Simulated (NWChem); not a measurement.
Molecule: C2H10BN; SMILES of its parts CBC.N

```xyz
14

B     -0.1113    -0.4536     0.0000
H      0.0273    -1.6809     0.0000
C     -0.7729     0.1063    -1.3642
H     -0.8294     1.2116    -1.4013
H     -0.2579    -0.2271    -2.2844
H     -1.8113    -0.2548    -1.4506
C     -0.7729     0.1063     1.3642
H     -0.8294     1.2116     1.4013
H     -1.8113    -0.2548     1.4506
H     -0.2579    -0.2271     2.2844
N      1.4570     0.0852     0.0000
H      1.9563    -0.2448     0.8267
H      1.9563    -0.2448    -0.8267
H      1.4892     1.1069     0.0000
```
Atoms are numbered in this order, from 1.

All runs: NWChem. Pople sets run with spherical d functions. Coordinates come from a PBE0/def2-SVP optimisation. No frequency run checked for a minimum. Total energies compare along this basis series because the functional is fixed.

| level | basis functions | energy (Ha) | highest occupied level (eV) | orbital gap (eV) | dipole (D) | relative time |
|---|---|---|---|---|---|---|
| TPSS/STO-3G | 30 | -159.9387 | -4.14 | 10.92 | 5.69 | 1 |
| TPSS/3-21G | 56 | -161.0141 | -5.78 | 6.83 | 5.29 | 1 |
| TPSS/6-31G* | 76 | -161.8784 | -5.85 | 6.44 | 5.00 | 2 |
| TPSS/6-31+G* | 92 | -161.8866 | -6.12 | 5.06 | 4.93 | 3 |
| TPSS/6-311G** | 132 | -161.9370 | -6.14 | 5.83 | 4.91 | 5 |
| TPSS/6-311++G** | 158 | -161.9387 | -6.19 | 5.03 | 4.83 | 10 |

The last column is a rough cost ratio, cheapest run = 1.
